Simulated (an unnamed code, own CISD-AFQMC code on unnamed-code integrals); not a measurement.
H2GeO, SMILES `[OH][GeH]` (lower singlet; H–O–Ge–H torsion 180°) (charge 0, multiplicity 1). This singlet lies 1.89 eV below the relaxed triplet at the level composite: frozen-core CCSD(T) with HF/cc-pVQZ and the correlation energy extrapolated as X^-3 from cc-pVTZ and cc-pVQZ, plus CCSDT(Q) minus CCSD(T) in cc-pVDZ // PBE0-D3(BJ)/def2-TZVP (unnamed code).

Cartesian coordinates (Å):
SMILES: [OH][GeH]
```xyz
4

O     -0.7489    -0.3687     0.1112
Ge     0.6375     0.7144    -0.2223
H     -1.5874     0.0767    -0.0386
H      1.6988    -0.4225     0.1496
```
Charge 0, spin multiplicity 1.

Frozen-core correlation energies in cc-pVDZ at a geometry from PBE0-D3(BJ)/def2-TZVP, on an HF energy of -2151.35413 Ha (<S^2> = 0.00). Wave-function levels are from the unnamed code, the walk from an own CISD-AFQMC code on the unnamed code integrals (time step 0.005/Ha, trial state from CCSD amplitudes, largest double 0.07).

```tsv
level	correlation energy (mHa)
MP2	-291.0
CCSD	-311.9
CCSD(T)	-320.5
CCSDT(Q)	-322.1
```

Task: What correlation energy does phaseless AFQMC give, and where does it lie among these levels?

Result: -321.8 ± 0.3 mHa (one standard error). AFQMC minus each level: MP2 -30.8 mHa, CCSD -9.8 mHa, CCSD(T) -1.2 mHa, CCSDT(Q) +0.3 mHa.
